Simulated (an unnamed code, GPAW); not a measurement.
# 2H-MoS2 under 2H-WSSe, AA in an electric field, part 2 of 2

How does 2H-MoS2 under 2H-WSSe, AA screen a perpendicular field?

GPAW 26.7.0 and the unnamed code; unnamed-code plane waves; layer without images along its normal, relaxation of atoms and in-plane cell, with D3(BJ) dispersion (the session's first sound run).

So far. Step 2 (Relaxation): The relaxation lowered the energy of the cell by 0.690 eV.

## 3. Plane waves, PBE

With the geometry fixed, the planar mean of the potential gives the vacuum level on each side.

This step: GPAW, PAW setups; slab in vacuum (GPAW 26.7.0).

The cell differs from the one that the last finished run ended in (c 43.635 → 23.983 Å).

Contents of run.py:

```python
import json
import numpy as np
from ase import Atoms
from gpaw import GPAW, PW

slab = Atoms(
    ['S', 'Mo', 'S', 'Se', 'W', 'S'],
    positions=[
        [-0.00000, 1.83923, 7.00000],
        [-0.00000, 0.00000, 8.55699],
        [-0.00000, 1.83923, 10.11198],
        [-0.00000, 1.83923, 13.69689],
        [-0.00000, 0.00000, 15.42803],
        [-0.00000, 1.83923, 16.98345]],
    cell=[[3.18564, -0.0, -0.0], [-1.59282, 2.75884, 0.0], [-0.0, -0.0, 23.9834]],
    pbc=[True, True, False])

slab.calc = GPAW(mode=PW(400), xc='PBE', kpts={'size': (12, 12, 1), 'gamma': True},
                 occupations={'name': 'fermi-dirac', 'width': 0.05}, nbands='140%',
                 convergence={'density': 1e-05}, maxiter=200,
                 poissonsolver={'dipolelayer': 'xy'},
                 symmetry={'tolerance': 1e-3}, txt='slab.txt')
result = {}
energy = slab.get_potential_energy()
fermi = slab.calc.get_fermi_level()
v = slab.calc.get_electrostatic_potential().mean((0, 1)) - fermi
n = slab.calc.get_pseudo_density().mean((0, 1))
L = slab.cell[2, 2]
z = np.arange(len(v)) * L / len(v)
low, high = slab.positions[:, 2].min(), slab.positions[:, 2].max()
below, above = np.interp([low - 4.8, high + 4.8], z, v)
slopes = [np.interp(x, z, np.gradient(v, z)) for x in (low - 4.8, high + 4.8)]
eps = np.array([[slab.calc.get_eigenvalues(k, s) for k in range(len(slab.calc.get_ibz_k_points()))]
                for s in range(slab.calc.get_number_of_spins())]) - fermi
top, bottom = eps[eps < 0].max(), eps[eps > 0].min()
dipole = slab.get_dipole_moment()[2]
print(f'energy {energy:.4f} eV, Fermi level {fermi:.4f} eV, dipole {dipole:.5f} e A')
print(f'potential 4.8 A off the faces, from the Fermi level: lower {below:.4f} eV, upper {above:.4f} eV')
print(f'slope of the potential there: lower {slopes[0]:.5f}, upper {slopes[1]:.5f} eV/A')
print(f'nearest levels on the mesh: {top:.4f} and {bottom:.4f} eV')
print('magnetic moment', round(slab.get_magnetic_moment(), 3))
result.update(energy=energy, fermi=fermi, dipole=dipole, below=below, above=above, slopes=slopes, edges=[top, bottom],
              z=z.tolist(), v=v.tolist(), n=n.tolist(), positions=slab.positions.tolist(),
              forces=slab.get_forces(apply_constraint=False).tolist(), moments=slab.get_magnetic_moments().tolist())
json.dump(result, open('result.json', 'w'))
```

The run is started by

```
OMP_NUM_THREADS=1 OPENBLAS_NUM_THREADS=1 python run.py
```

Log:

```text
energy -43.1813 eV, Fermi level 2.1830 eV, dipole -0.03203 e A
potential 4.8 A off the faces, from the Fermi level: lower 4.7068 eV, upper 5.3697 eV
slope of the potential there: lower -0.00014, upper 0.00015 eV/A
nearest levels on the mesh: -0.3690 and 0.3660 eV
magnetic moment 0.0
```

Numbers from this step:

```yaml
dipole_along_the_normal: -0.03203 e·Å
levels_nearest_the_fermi_level_on_the_mesh: -0.3690, 0.3660 eV from the Fermi level
upper_work_function: 5.370 eV
lower_work_function: 4.707 eV
upper_ionisation_energy: 5.739 eV
```

The electrostatic potential energy of an electron (without an applied field's), less the Fermi level, planar mean by z:

```tsv
z (Å)	electrostatic potential energy of an electron (without an applied field's), less the Fermi level, planar mean (eV)
0.0	5.04
0.5	4.71
1.0	4.71
1.5	4.71
2.0	4.71
2.5	4.71
3.0	4.71
3.5	4.71
4.0	4.70
4.5	4.69
5.0	4.61
5.5	4.25
6.0	2.52
6.5	-5.27
7.0	-19.4
7.5	-8.42
8.0	-10.8
8.5	-23.0
9.0	-13.9
9.5	-7.22
10.0	-18.4
10.5	-8.71
11.0	1.50
11.5	3.89
12.0	4.10
12.5	2.95
13.0	-2.46
13.5	-18.6
14.0	-15.5
14.5	-5.78
15.0	-14.8
15.5	-23.3
16.0	-10.9
16.5	-8.36
17.0	-18.8
17.5	-4.14
18.0	3.30
18.5	4.94
19.0	5.28
19.5	5.35
20.0	5.37
20.5	5.37
21.0	5.37
21.5	5.37
22.0	5.37
22.5	5.37
23.0	5.37
23.5	5.37
```

Table of pseudo valence density, planar mean by z:

z (Å), pseudo valence density, planar mean (e/Å³) and a bar:
```
        3       0.00 
        4       0.00 
        5       0.01 
        6       0.12 ####
        7       0.41 ###############
        8       0.64 ########################
        9       0.78 #############################
       10       0.43 ################
       11       0.17 ######
       12       0.02 #
       13       0.29 ###########
       14       0.43 ################
       15       0.80 ##############################
       16       0.65 ########################
       17       0.41 ################
       18       0.11 ####
       19       0.00 
       20       0.00 
       21       0.00
```

Force by atom:

```tsv
atom	x (eV/Å)	y (eV/Å)	z (eV/Å)	size
S1	0.000	0.000	-0.117	0.117
Mo2	0.000	0.000	-0.057	0.057
S3	0.000	0.000	0.010	0.010
Se4	0.000	0.000	-0.013	0.013
W5	0.000	0.000	0.044	0.044
S6	0.000	0.000	0.133	0.133
```

The layer is gapped, so the Fermi level lies somewhere inside the gap, set by smearing and numerics, and these work functions are no property of the material; the band edges below the vacuum level are. The potential is flat to 1.5e-4 eV/Å where it is read, so the vacuum is wide enough. The geometry is the other program's minimum (found with a dispersion term); here the largest force on a free atom is 0.13 eV/Å.

## 4. Field on

A uniform field along the normal polarises the slab; the atoms stay fixed, so this is the electronic response alone.

run.py, as its differences from that of step 3:

```diff
@@ -4,2 +4,3 @@
 from gpaw import GPAW, PW
+from gpaw.external import ConstantElectricField
 
@@ -21,2 +22,3 @@
                  poissonsolver={'dipolelayer': 'xy'},
+                 external=ConstantElectricField(-0.2, [0, 0, 1]),
                  symmetry={'tolerance': 1e-3}, txt='slab.txt')
```

Log:

```text
energy -43.1980 eV, Fermi level 2.1851 eV, dipole -0.13497 e A
potential 4.8 A off the faces, from the Fermi level: lower 3.6495 eV, upper 6.4284 eV
slope of the potential there: lower -0.00011, upper 0.00019 eV/A
nearest levels on the mesh: -0.5054 and 0.5021 eV
magnetic moment 0.0
```

This step gave:

```yaml
dipole_along_the_normal: -0.1350 e·Å
levels_nearest_the_fermi_level_on_the_mesh: -0.5054, 0.5021 eV from the Fermi level
potential_below_the_slab_the_applied_field_s_own_ramp_left_out: 3.649 eV from the Fermi level
potential_above_the_slab_the_applied_field_s_own_ramp_left_out: 6.428 eV from the Fermi level
```

The electrostatic potential energy of an electron (without an applied field's), less the Fermi level, planar mean oscillates, so the rows of the table below give means over windows of 1 Å about each position, cut where the curve ends. Its maxima inside the range that stand out by 2 % of the span (Å: eV): 7.7: -7.55, 9.4: -7.25, 11.9: 4.13, 14.5: -5.36, 16.3: -6.08, 23.4: 6.43. Its minima: 7.0: -20.3, 8.6: -24.0, 10.1: -19.9, 13.7: -22.5, 15.4: -23.2, 17.0: -18.0.

Electrostatic potential energy of an electron (without an applied field's), less the Fermi level, planar mean against z; means over each step:

z (Å), electrostatic potential energy of an electron (without an applied field's), less the Fermi level, planar mean (eV) and a bar from the least value:
```
        0        4.2 ###########################
        1        3.6 ##########################
        2        3.6 ##########################
        3        3.6 ##########################
        4        3.6 ##########################
        5        3.5 ##########################
        6        0.5 ######################
        7      -14.8 
        8      -13.4 ##
        9      -15.0 
       10      -14.3 #
       11        0.1 #####################
       12        3.9 ##########################
       13       -4.3 ###############
       14      -14.4 #
       15      -14.4 #
       16      -12.1 ####
       17      -12.4 ####
       18        3.3 ##########################
       19        6.3 ##############################
       20        6.4 ##############################
       21        6.4 ##############################
       22        6.4 ##############################
       23        6.4 ##############################
```

Force by atom:

```tsv
atom	x (eV/Å)	y (eV/Å)	z (eV/Å)	size
S1	0.000	0.000	-0.125	0.125
Mo2	0.000	0.000	-0.042	0.042
S3	0.000	0.000	0.002	0.002
Se4	0.000	0.000	-0.022	0.022
W5	0.000	0.000	0.057	0.057
S6	0.000	0.000	0.130	0.130
```

The dipole is now -0.135 e Å, against -0.032 in the run without a field.

## 5. In a field

run.py, as its differences from that of step 4:

```diff
@@ -22,3 +22,3 @@
                  poissonsolver={'dipolelayer': 'xy'},
-                 external=ConstantElectricField(-0.2, [0, 0, 1]),
+                 external=ConstantElectricField(-0.1, [0, 0, 1]),
                  symmetry={'tolerance': 1e-3}, txt='slab.txt')
```

Log:

```text
energy -43.1871 eV, Fermi level 2.1842 eV, dipole -0.08363 e A
potential 4.8 A off the faces, from the Fermi level: lower 4.1772 eV, upper 5.8990 eV
slope of the potential there: lower -0.00012, upper 0.00017 eV/A
nearest levels on the mesh: -0.4367 and 0.4336 eV
magnetic moment 0.0
```

This step gave:

```yaml
dipole_along_the_normal: -0.08363 e·Å
levels_nearest_the_fermi_level_on_the_mesh: -0.4367, 0.4336 eV from the Fermi level
potential_below_the_slab_the_applied_field_s_own_ramp_left_out: 4.177 eV from the Fermi level
potential_above_the_slab_the_applied_field_s_own_ramp_left_out: 5.899 eV from the Fermi level
```

Electrostatic potential energy of an electron (without an applied field's), less the Fermi level, planar mean against z:

```tsv
z (Å)	electrostatic potential energy of an electron (without an applied field's), less the Fermi level, planar mean (eV)
0.0	5.04
0.5	4.18
1.0	4.18
1.5	4.18
2.0	4.18
2.5	4.18
3.0	4.18
3.5	4.18
4.0	4.17
4.5	4.16
5.0	4.08
5.5	3.73
6.0	2.02
6.5	-5.74
7.0	-19.9
7.5	-8.80
8.0	-11.2
8.5	-23.3
9.0	-14.1
9.5	-7.40
10.0	-18.6
10.5	-8.80
11.0	1.44
11.5	3.86
12.0	4.09
12.5	2.97
13.0	-2.42
13.5	-18.5
14.0	-15.3
14.5	-5.59
15.0	-14.5
15.5	-23.0
16.0	-10.6
16.5	-7.99
17.0	-18.4
17.5	-3.68
18.0	3.80
18.5	5.46
19.0	5.80
19.5	5.88
20.0	5.89
20.5	5.90
21.0	5.90
21.5	5.90
22.0	5.90
22.5	5.90
23.0	5.90
23.5	5.90
```

Force by atom:

```tsv
atom	x (eV/Å)	y (eV/Å)	z (eV/Å)	size
S1	0.000	0.000	-0.121	0.121
Mo2	0.000	0.000	-0.049	0.049
S3	0.000	0.000	0.005	0.005
Se4	0.000	0.000	-0.017	0.017
W5	0.000	0.000	0.051	0.051
S6	0.000	0.000	0.130	0.130
```

The dipole is now -0.0836 e Å, against -0.032 in the run without a field.

## 6. Field on

run.py, as its differences from that of step 5:

```diff
@@ -22,3 +22,3 @@
                  poissonsolver={'dipolelayer': 'xy'},
-                 external=ConstantElectricField(-0.1, [0, 0, 1]),
+                 external=ConstantElectricField(-0.05, [0, 0, 1]),
                  symmetry={'tolerance': 1e-3}, txt='slab.txt')
```

Log:

```text
energy -43.1835 eV, Fermi level 2.1836 eV, dipole -0.05791 e A
potential 4.8 A off the faces, from the Fermi level: lower 4.4419 eV, upper 5.6343 eV
slope of the potential there: lower -0.00013, upper 0.00015 eV/A
nearest levels on the mesh: -0.4028 and 0.3998 eV
magnetic moment 0.0
```

Table of electrostatic potential energy of an electron (without an applied field's), less the Fermi level, planar mean by z:

```tsv
z (Å)	electrostatic potential energy of an electron (without an applied field's), less the Fermi level, planar mean (eV)
0.0	5.04
0.5	4.44
1.0	4.44
1.5	4.44
2.0	4.44
2.5	4.44
3.0	4.44
3.5	4.44
4.0	4.44
4.5	4.42
5.0	4.35
5.5	3.99
6.0	2.27
6.5	-5.50
7.0	-19.7
7.5	-8.61
8.0	-11.0
8.5	-23.2
9.0	-14.0
9.5	-7.31
10.0	-18.5
10.5	-8.76
11.0	1.47
11.5	3.87
12.0	4.10
12.5	2.96
13.0	-2.44
13.5	-18.6
14.0	-15.4
14.5	-5.68
15.0	-14.7
15.5	-23.1
16.0	-10.7
16.5	-8.17
17.0	-18.6
17.5	-3.91
18.0	3.55
18.5	5.20
19.0	5.54
19.5	5.61
20.0	5.63
20.5	5.63
21.0	5.63
21.5	5.63
22.0	5.63
22.5	5.63
23.0	5.63
23.5	5.63
```

## 7. In a field

run.py, as its differences from that of step 6:

```diff
@@ -22,3 +22,3 @@
                  poissonsolver={'dipolelayer': 'xy'},
-                 external=ConstantElectricField(-0.05, [0, 0, 1]),
+                 external=ConstantElectricField(0.05, [0, 0, 1]),
                  symmetry={'tolerance': 1e-3}, txt='slab.txt')
```

Log:

```text
energy -43.1803 eV, Fermi level 2.1822 eV, dipole -0.00644 e A
potential 4.8 A off the faces, from the Fermi level: lower 4.9724 eV, upper 5.1051 eV
slope of the potential there: lower -0.00014, upper 0.00014 eV/A
nearest levels on the mesh: -0.3356 and 0.3325 eV
magnetic moment 0.0
```

## 8. In a field

run.py, as its differences from that of step 7:

```diff
@@ -22,3 +22,3 @@
                  poissonsolver={'dipolelayer': 'xy'},
-                 external=ConstantElectricField(0.05, [0, 0, 1]),
+                 external=ConstantElectricField(0.1, [0, 0, 1]),
                  symmetry={'tolerance': 1e-3}, txt='slab.txt')
```

Log:

```text
energy -43.1806 eV, Fermi level 2.1813 eV, dipole 0.01938 e A
potential 4.8 A off the faces, from the Fermi level: lower 5.2390 eV, upper 4.8400 eV
slope of the potential there: lower -0.00015, upper 0.00013 eV/A
nearest levels on the mesh: -0.3029 and 0.2997 eV
magnetic moment 0.0
```

The dipole is now 0.0194 e Å, against -0.032 in the run without a field.

## 9. Field on

run.py, as its differences from that of step 8:

```diff
@@ -22,3 +22,3 @@
                  poissonsolver={'dipolelayer': 'xy'},
-                 external=ConstantElectricField(0.1, [0, 0, 1]),
+                 external=ConstantElectricField(0.2, [0, 0, 1]),
                  symmetry={'tolerance': 1e-3}, txt='slab.txt')
```

Log:

```text
energy -43.1851 eV, Fermi level 2.1792 eV, dipole 0.07118 e A
potential 4.8 A off the faces, from the Fermi level: lower 5.7746 eV, upper 4.3091 eV
slope of the potential there: lower -0.00018, upper 0.00012 eV/A
nearest levels on the mesh: -0.2391 and 0.2357 eV
magnetic moment 0.0
```

The dipole is now 0.0712 e Å, against -0.032 in the run without a field.

## 10. Field on

run.py, as its differences from that of step 9:

```diff
@@ -22,3 +22,3 @@
                  poissonsolver={'dipolelayer': 'xy'},
-                 external=ConstantElectricField(0.2, [0, 0, 1]),
+                 external=ConstantElectricField(0.3, [0, 0, 1]),
                  symmetry={'tolerance': 1e-3}, txt='slab.txt')
```

Log:

```text
energy -43.1947 eV, Fermi level 2.1766 eV, dipole 0.12362 e A
potential 4.8 A off the faces, from the Fermi level: lower 6.3179 eV, upper 3.7728 eV
slope of the potential there: lower -0.00020, upper 0.00010 eV/A
nearest levels on the mesh: -0.1819 and 0.1781 eV
magnetic moment 0.0
```

The dipole is now 0.124 e Å, against -0.032 in the run without a field.

## 11. The series

The members are put on one axis.

This step: induced dipole against applied field (GPAW 26.7.0).

The dipole along the normal by field:

```tsv
field (V/Å)	dipole along the normal (e·Å)
-0.200	-0.135
-0.100	-0.0836
-0.050	-0.0579
0.000	-0.0320
0.050	-0.00644
0.100	0.0194
0.200	0.0712
0.300	0.124
```

## 12. A changed run

One more run, with changed settings.

This step: GPAW, PAW setups; slab in vacuum (GPAW 26.7.0).

run.py, as its differences from that of step 10:

```diff
@@ -4,3 +4,2 @@
 from gpaw import GPAW, PW
-from gpaw.external import ConstantElectricField
 
@@ -19,6 +18,5 @@
 slab.calc = GPAW(mode=PW(400), xc='PBE', kpts={'size': (12, 12, 1), 'gamma': True},
-                 occupations={'name': 'fermi-dirac', 'width': 0.05}, nbands='140%',
-                 convergence={'density': 1e-05}, maxiter=200,
+                 occupations={'name': 'fermi-dirac', 'width': 0.05}, nbands='100%',
+                 convergence={'density': 1e-05}, maxiter=75,
                  poissonsolver={'dipolelayer': 'xy'},
-                 external=ConstantElectricField(0.3, [0, 0, 1]),
                  symmetry={'tolerance': 1e-3}, txt='slab.txt')
```

Log:

```text
ValueError: zero-size array to reduction operation minimum which has no identity
```

The run ended with an error.

The program's message: “ValueError: zero-size array to reduction operation minimum which has no identity”

The change that led to it: nbands = "100 % of the filled bands".

## 13. Results

```
work function, upper and lower face (Fermi level placed in the gap by the smearing) : 5.370 and 4.707 eV
ionisation energy from the upper face (highest filled level on the mesh)            : 5.74 eV
electron affinity from the upper face (lowest empty Kohn-Sham level on the mesh)    : 5.00 eV
dipole along the normal                                                             : -0.0320 e Å
induced dipole per field                                                            : 0.517 e Å per V/Å
out-of-plane polarisability per area, α/(ε0 A)                                      : 10.6 Å
```

**Reading.** The field induces 0.517 e Å per V/Å, a polarisable thickness α/(ε0 A) of 10.6 Å beside 9.98 Å between the outermost nuclei. A perfect conductor would give the distance between its two image planes; a dielectric of thickness t gives t(1 - 1/ε). The two faces differ by 0.66 eV, the step that the slab's dipole makes (e p/(ε0 A) gives 0.66 eV), so the dipole layer is needed. The levels nearest the Fermi level on the mesh lie 0.735 eV apart, so the slab is gapped there: the smearing puts the Fermi level inside the gap, and from either face the ionisation energy is the work function plus 0.37 eV. Both are Kohn-Sham levels on the mesh, and semilocal gaps are too small, so the affinity tends to come out too large and the ionisation energy too small. The induced dipole is linear in the field over this range. The layers' spacing was relaxed with a D3(BJ) dispersion term, which the later single points do not need. With elements this heavy, spin-orbit coupling can move band edges by tenths of an eV. The two layers were forced onto one 1×1 cell, so each is strained from its own lattice constant, in some pairs by much; the numbers describe this forced stack. The layer's cell and atoms come from the relaxation; spin-orbit coupling and temperature are left out.

[Logs are printed without paths, hosts, clocks, repeated set-up lines and the standing remarks that a program may print on its own settings, such as how far it seeks lower states.]

[Hosts, paths, dates, database ids (printed as entryN), source tags and the programs' standing remarks are cut or masked in the printed files.]
